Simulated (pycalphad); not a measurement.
Computed with pycalphad from the COST 507 light-alloy database (1999), at 1 atm. These are 1990s assessments: newer ones move some temperatures and phases. Phase fractions are per mole of atoms.

Problem. Give the equilibrium state of Al-6.3Cu (at.%) at 257 °C.

Solution. fcc, fraction 0.813, with 0.11 Cu at.%; ALCU_THETA, fraction 0.187, with 33.2 Cu at.%.

Problem. Give the equilibrium state of Al-6.3Cu (at.%) at 577 °C.

Solution. fcc, fraction 0.605, with 1.6 Cu at.%; liquid, fraction 0.395, with 13.5 Cu at.%.

Database names, with the compositions (at.%) that they take in these runs: ALCU_THETA: Al 67 Cu 32.
